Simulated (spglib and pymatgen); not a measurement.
## Ca₂AsI in R-3m

Space group R-3m, hexagonal axes (No. 166); a = 4.396 Å, b = 4.396 Å, c = 22.353 Å, α = 90.00°, β = 90.00°, γ = 120.00°

| atom | site | symmetry | x | y | z |
|---|---|---|---|---|---|
| Ca | 6c | 3m | 0.0000 | 0.0000 | 0.2313 |
| As | 3b | -3m | 0.0000 | 0.0000 | 0.5000 |
| I | 3a | -3m | 0.0000 | 0.0000 | 0.0000 |

Question: Decompose the zone-centre vibrations into irreducible representations and say which are IR or Raman active.

Answer: Point group -3m, 4 atoms in the primitive cell, 12 modes. Γ = A1g + Eg + 3A2u + 3Eu. Acoustic: A2u + Eu. IR active: 2A2u + 2Eu. Raman active: A1g + Eg. Silent: none. (Labels as in phonopy's character tables, standard setting.)

Question: Can this crystal be polar, piezoelectric or chiral, and how many independent tensor components has it?

Answer: 
| Item | Result |
|---|---|
| Point group | -3m |
| Centre of inversion | yes |
| Chiral (Sohncke) group | no |
| Spontaneous polarisation | forbidden |
| Dielectric tensor | 2 independent; non-zero ε11, ε22, ε33 |
| Piezoelectric tensor | all zero |
| Elastic tensor | 6 independent; non-zero C11, C12, C13, C14, C22, C23, C24, C33, C44, C55, C56, C66 |

(Cartesian frame: a along x, b in the xy plane; Voigt indices.)

The structure is the DFT-relaxed one (GGA, GGA+U or r2SCAN) of Materials Project entry mp-28554. Analysis: spglib and pymatgen, 0.01 Å.
